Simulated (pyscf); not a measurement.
Hydrogen shift: H₃C–CH₂–S• → •H₂C–CH₂–SH

Gas phase, doublet surface, charge 0. Bonds broken: H2–C4. Bonds formed: S1–H2. Optimised with ωB97X-D3(BJ)/def2-SVP in PySCF. MP2 and CC: frozen core, UHF for open shells. ΔMP2 is the change of the MP2 total energy from the triple- to the quadruple-zeta basis.

Transition state (Å):

```xyz
8

S     -0.0443     1.5255    -0.1354
H     -1.3636     0.7834     0.0559
C      0.4163    -0.1863     0.3594
C     -1.0182    -0.6342     0.4646
H      0.9976    -0.6972    -0.4208
H      0.9704    -0.2046     1.3082
H     -1.4242    -1.2689    -0.3314
H     -1.4516    -0.7600     1.4635
```

One imaginary mode, 1766i cm⁻¹; descent along it reached the two sides named.

```json
[
 {"bond": "H2–C4", "change": "breaks", "reactant side (Å)": "1.101", "saddle": "1.515", "product side": "2.9"},
 {"bond": "S1–H2", "change": "forms", "reactant side (Å)": "3.0", "saddle": "1.526", "product side": "1.347"}
]
```

Electronic energies relative to the reactant's lowest minimum found (eV):

```csv
level,barrier,reaction energy,reverse barrier
ωB97X-D3(BJ)/def2-TZVP,1.59,+0.72,0.87
PBE/def2-TZVP,1.29,+0.64,0.65
r²SCAN/def2-TZVP,1.39,+0.58,0.81
B3LYP-D3(BJ)/def2-TZVP,1.53,+0.68,0.85
PBE0-D3(BJ)/def2-TZVP,1.45,+0.67,0.78
M06-2X/def2-TZVP,1.59,+0.72,0.87
ωB97M-D3(BJ)/def2-TZVP,1.57,+0.70,0.87
HF/def2-TZVP,2.11,+0.73,1.38
MP2/def2-QZVPP,1.60,+0.72,0.88
CCSD/def2-TZVPP,1.68,+0.73,0.95
CCSD(T)/def2-TZVPP,1.58,+0.72,0.86
CCSD(T)/def2-TZVPP + ΔMP2(QZVPP),1.56,+0.70,0.86
```

With CCSD(T)/def2-TZVPP + ΔMP2(QZVPP) energies and thermal terms (ideal gas, 1 atm, RRHO with modes under 100 cm⁻¹ raised to 100, one conformer, R ln 2 for rigid chiral ones), in eV:

```json
[
 {"T (K)": "298", "ΔH‡": "1.38", "ΔG‡": "1.40", "ΔH": "+0.59", "ΔG": "+0.54"},
 {"T (K)": "600", "ΔH‡": "1.38", "ΔG‡": "1.42", "ΔH": "+0.62", "ΔG": "+0.48"},
 {"T (K)": "900", "ΔH‡": "1.37", "ΔG‡": "1.44", "ΔH": "+0.64", "ΔG": "+0.41"},
 {"T (K)": "1200", "ΔH‡": "1.37", "ΔG‡": "1.46", "ΔH": "+0.65", "ΔG": "+0.33"}
]
```

One saddle was located; it need not be the lowest between these sides. The CCSD(T) − MP2 part came from the unnamed code, without density fitting, on the same reference.
